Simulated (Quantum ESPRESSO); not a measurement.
Output of a Quantum ESPRESSO run (abridged):

```
     Message from routine setup:
     using ibrav=0 with symmetry is DISCOURAGED, use correct ibrav instead
     G-vector sticks info
     --------------------
     sticks:   dense  smooth     PW     G-vecs:    dense   smooth      PW
     Sum        2245    1135    313                72397    25601    3979

     bravais-lattice index     =            0
     lattice parameter (alat)  =      10.0933  a.u.
     unit-cell volume          =     748.2078 (a.u.)^3
     number of atoms/cell      =            6
     number of atomic types    =            2
     number of electrons       =        91.00
     number of Kohn-Sham states=           55
     kinetic-energy cutoff     =      40.0000  Ry
     charge density cutoff     =     320.0000  Ry
     scf convergence threshold =      1.0E-09
     mixing beta               =       0.7000
     number of iterations used =            8  plain     mixing
     Exchange-correlation= SLA  PW   PSX  PSC
                           (   1   4  10   8   0   0   0)

     crystal axes: (cart. coord. in units of alat)
               a(1) = (   1.000000   0.000000   0.000000 )
               a(2) = (  -0.500000   0.866025   0.000000 )
               a(3) = (   0.000000   0.000000   0.840211 )

     reciprocal axes: (cart. coord. in units 2 pi/alat)
               b(1) = (  1.000000  0.577350 -0.000000 )
               b(2) = (  0.000000  1.154701  0.000000 )
               b(3) = (  0.000000 -0.000000  1.190178 )

     ./la_pbesol_v1.uspp.F.UPF
     Pseudo is Ultrasoft + core correction, Zval = 11.0
     Using radial grid of  995 points,  8 beta functions with:
     Q(r) pseudized with  8 coefficients,  rinner =    1.700   1.700   1.700
                                                       1.700   1.700   1.700
                                                       1.700

     ./pd_pbesol_v1.4.uspp.F.UPF
     Pseudo is Ultrasoft + core correction, Zval = 16.0
     Using radial grid of  887 points,  6 beta functions with:
     Q(r) pseudized with  8 coefficients,  rinner =    1.130   1.130   1.130
                                                       1.130   1.130

     atomic species   valence    mass     pseudopotential
     La               11.00   138.90550     La( 1.00)
     Pd               16.00   106.42000     Pd( 1.00)

     24 Sym. Ops., with inversion, found

   Cartesian axes

     site n.     atom                  positions (alat units)
         1        La     tau(   1) = (   0.0000000   0.0000000   0.0000000  )
         2        Pd     tau(   2) = (  -0.2500000   0.4330127   0.4201054  )
         3        Pd     tau(   3) = (   0.5000000   0.0000000   0.4201054  )
         4        Pd     tau(   4) = (   0.2500000   0.4330127   0.4201054  )
         5        Pd     tau(   5) = (  -0.0000000   0.5773503   0.0000000  )
         6        Pd     tau(   6) = (   0.5000000   0.2886751   0.0000000  )

     number of k points=    32  Gaussian smearing, width (Ry)=  0.0100
                       cart. coord. in units 2pi/alat
        k(    1) = (   0.0000000   0.0000000   0.0000000), wk =   0.0058309
        k(    2) = (   0.0000000   0.0000000   0.1700254), wk =   0.0116618
        k(    3) = (   0.0000000   0.0000000   0.3400507), wk =   0.0116618
   [... 29 lines left out ...]

     Dense  grid:    72397 G-vectors     FFT dimensions: (  60,  60,  50)

     Smooth grid:    25601 G-vectors     FFT dimensions: (  45,  45,  36)

     Initial potential from superposition of free atoms

     starting charge      88.4706, renormalised to      91.0000

     negative rho (up, down):  4.511E-01 0.000E+00

     Self-consistent Calculation

     iteration #  1     ecut=    40.00 Ry     beta= 0.70
     Davidson diagonalization with overlap
     ethr =  1.00E-02,  avg # of iterations =  2.0

     negative rho (up, down):  3.495E-01 0.000E+00

     total energy              =    -970.97372408 Ry
     estimated scf accuracy    <     146.28518480 Ry

     iteration #  2     ecut=    40.00 Ry     beta= 0.70
     Davidson diagonalization with overlap
     ethr =  1.00E-02,  avg # of iterations =  8.1

     negative rho (up, down):  3.771E-01 0.000E+00

     total energy              =   -1118.75142610 Ry
     estimated scf accuracy    <     228.18329538 Ry

     iteration #  3     ecut=    40.00 Ry     beta= 0.70
     Davidson diagonalization with overlap
     ethr =  1.00E-02,  avg # of iterations =  3.4

     negative rho (up, down):  3.797E-01 0.000E+00

     total energy              =   -1107.14307430 Ry
     estimated scf accuracy    <      76.55377452 Ry

   [... 18 blocks of this kind left out ...]

     iteration # 22     ecut=    40.00 Ry     beta= 0.70
     Davidson diagonalization with overlap
     ethr =  2.56E-11,  avg # of iterations =  4.6

     negative rho (up, down):  4.342E-01 0.000E+00

     total energy              =   -1095.62746408 Ry
     estimated scf accuracy    <       0.00000002 Ry

     iteration # 23     ecut=    40.00 Ry     beta= 0.70
     Davidson diagonalization with overlap
     ethr =  2.56E-11,  avg # of iterations =  2.4

     negative rho (up, down):  4.342E-01 0.000E+00

     End of self-consistent calculation

          k = 0.0000 0.0000 0.0000 (  3239 PWs)   bands (ev):

   -34.1958 -34.0519 -33.9600 -33.9600 -33.8368 -33.8368 -33.8282 -33.7568
   -33.7568 -33.7497 -33.7497 -33.7055 -33.6875 -33.6875 -33.6620 -16.3873
    -0.0995  -0.0995  -0.0057   9.3632  10.7904  11.7320  11.7320  11.8381
    11.8662  11.8662  12.0006  12.3704  12.3704  13.1274  13.1274  13.1774
    13.7462  13.8991  13.8991  14.1591  14.1591  14.6421  14.6421  14.6482
    14.7823  14.7823  16.0095  16.0095  16.3303  17.2368  17.5544  17.8681
    17.8681  18.1610  18.1610  18.3930  18.5790  18.6463  18.6463

          k = 0.0000 0.0000 0.1700 (  3209 PWs)   bands (ev):

   -34.2071 -34.0333 -33.9580 -33.9580 -33.8570 -33.8570 -33.8164 -33.7556
   -33.7556 -33.7293 -33.7293 -33.7055 -33.6907 -33.6907 -33.6814 -16.3858
    -0.0989  -0.0989  -0.0397   9.5403  10.8974  11.4413  11.8030  11.8030
    11.8511  11.8511  12.0978  12.2671  12.2671  13.3225  13.3225  13.6418
    13.7047  13.7047  13.7276  14.4168  14.4168  14.6351  14.6701  14.6701
    14.8598  14.8598  15.7003  15.7003  16.3304  16.7531  17.2840  17.7107
    17.7107  18.0420  18.0420  18.4376  18.5918  18.6541  18.6541

   [... 30 blocks of this kind left out ...]

     the Fermi energy is    15.9670 ev

!    total energy              =   -1095.62746409 Ry
     estimated scf accuracy    <          7.2E-11 Ry
     smearing contrib. (-TS)   =      -0.00413716 Ry
     internal energy E=F+TS    =   -1095.62332693 Ry

     The total energy is F=E-TS. E is the sum of the following terms:
     one-electron contribution =    -377.48463195 Ry
     hartree contribution      =     256.14629289 Ry
     xc contribution           =    -204.60095886 Ry
     ewald contribution        =    -769.68402901 Ry

     convergence has been achieved in  23 iterations

     negative rho (up, down):  4.342E-01 0.000E+00

     Forces acting on atoms (cartesian axes, Ry/au):

     atom    1 type  1   force =    -0.00000000    0.00000000   -0.00000000
   [... zero for the other atoms too ...]

     Total force =     0.000000     Total SCF correction =     0.000000

     negative rho (up, down):  4.342E-01 0.000E+00
          total   stress  (Ry/bohr**3)                   (kbar)     P=      -36.45
  -0.00022935  -0.00000000   0.00000000          -33.74       -0.00        0.00
  -0.00000000  -0.00022935   0.00000000           -0.00      -33.74        0.00
  -0.00000000  -0.00000000  -0.00028467           -0.00       -0.00      -41.88

   JOB DONE.
```

Q: What input produced this log?

A: Other spellings and defaults could give the same log, and not every line can be read from it. The input that was run (DFT, PBEsol, plane waves, GBRV 1.5 ultrasoft (PBESOL) pseudopotentials):

```fortran
&control
    calculation = 'scf',
    prefix = 'scf',
    outdir = './tmp/',
    pseudo_dir = './',
    tprnfor = .true.,
    tstress = .true.,
/
&system
    ibrav = 0,
    celldm(1) = 10.093329320,
    nat = 6,
    ntyp = 2,
    ecutwfc = 40,
    ecutrho = 320,
    occupations = 'smearing',
    smearing = 'gaussian',
    degauss = 0.0099958,
/
&electrons
    conv_thr = 1.0d-9,
/
ATOMIC_SPECIES
La   138.9055  la_pbesol_v1.uspp.F.UPF
Pd   106.4200  pd_pbesol_v1.4.uspp.F.UPF
CELL_PARAMETERS alat
   1.000000000     0.000000000     0.000000000
  -0.500000000     0.866025404     0.000000000
   0.000000000     0.000000000     0.840210763
ATOMIC_POSITIONS crystal
La    0.000000000    0.000000000    0.000000000
Pd    0.000000000    0.500000000    0.500000000
Pd    0.500000000    0.000000000    0.500000000
Pd    0.500000000    0.500000000    0.500000000
Pd    0.333333333    0.666666667    0.000000000
Pd    0.666666667    0.333333333    0.000000000
K_POINTS automatic
7 7 7  0 0 0
```

The starting cell comes from a database of computed structures (which also holds hypothetical and non-ambient phases and stackings), without a prior relaxation at this level. Spin polarisation is off. With a pressure of about -4 GPa the cell is away from its equilibrium volume at this level.
